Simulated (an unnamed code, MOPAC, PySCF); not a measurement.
Gas-phase reaction in SMILES: [CH3][Ge]([CH3])([CH3])[F] → [CH3] (CH3) + [CH3][Ge]([CH3])[F] (the C-Ge bond breaks)

Property: bond dissociation energy (enthalpy at 298 K), in kcal/mol. Conventions: non-relativistic; no spin-orbit coupling; dispersion terms only where a functional's name holds one; 6-31G* and kin with 6d, 5d where marked; open shells spin-unrestricted; valence correlation only (noble-gas shells and the d and f shells of earlier blocks); LANL2DZ with its own core potentials from Na on. Ab initio and DFT rows: single points at B3LYP-D3(BJ) geometries (unnamed code), with unscaled harmonic terms from B3LYP/6-31G* (LANL2DZ past Ar) (unnamed code) at its own minima. Semi-empirical rows: MOPAC heats of formation at their own minima for 298 K.

```csv
level,program,bond dissociation energy (enthalpy at 298 K) (kcal/mol)
PM6,MOPAC,65.2
MNDO,MOPAC,53.1
HF/3-21G,unnamed code,72.3
HF/LANL2DZ,unnamed code,59.4
SVWN5/6-31G*,unnamed code,96.3
BP86/6-31G* with LANL2DZ past Ar (5d),PySCF,81.4
B3LYP/STO-3G,unnamed code,107.3
B3LYP/6-31G*,unnamed code,77.2
B3LYP/6-31G**,unnamed code,77.4
B3LYP/def2-SVP,unnamed code,78.0
B3LYP/6-31G* with LANL2DZ past Ar,unnamed code,80.9
PBE0/6-31G* with LANL2DZ past Ar,unnamed code,83.1
MP2/LANL2DZ,unnamed code,76.5
MP2/6-31G* with LANL2DZ past Ar,unnamed code,84.1
PBE/def2-TZVPD,unnamed code,77.5
B3LYP/def2-TZVPD,unnamed code,74.6
PBE0/def2-TZVPD,unnamed code,78.8
```

No value to compare with is used here. The 14 habitual levels span 53.1 (MNDO) to 107.3 kcal/mol (B3LYP/STO-3G); PBE0/def2-TZVPD gives 78.8.

The levels are drawn from those run, B3LYP/6-31G* more often than the rest, none by its result; left out are runs that failed, that the program found above a lower state of the same kind, or whose <S^2> lies over 0.5 above the pure value.
